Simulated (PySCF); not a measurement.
Gas-phase reaction: 3 HBO2 ⇌ B2O3 + B(OH)3

Method: PySCF energies plus ideal-gas RRHO corrections (1 bar). † marks an energy on the PBE0/def2-TZVP geometry and frequencies. MP2 freezes the core. All species are closed-shell singlets. B3LYP is the form with VWN-RPA correlation. MP2 isn't extrapolated to the basis-set limit; its ΔH°(298 K) is -191.3 kJ in def2-SVP and -186.3 kJ in def2-TZVPP. The harmonic model lacks anharmonicity and excited electronic states, which grow with temperature; levels with a mode under 35 cm⁻¹ are left out. Internal rotation in B(OH)3 is treated as a harmonic vibration of one conformer, which makes the entropy rough. Soft modes under 120 cm⁻¹ make the harmonic entropy rough for B2O3.

```
level               ΔE electronic, kJ  ΔH°(298 K), kJ  ΔS°(298 K), J/K  ΔG°(2500 K), kJ
------------------  -----------------  --------------  ---------------  ---------------
B3LYP/def2-TZVP†                 -189            -176             -173              229
BLYP/def2-TZVP†                  -167            -154             -173              251
MP2/def2-SVP†                    -204            -191             -173              214
LDA/def2-TZVP†                   -234            -221             -173              185
ωB97M-V/def2-TZVP†               -205            -192             -173              213
```
ΔH° is lowest at LDA/def2-TZVP† and highest at BLYP/def2-TZVP†. No reference value is set beside these.
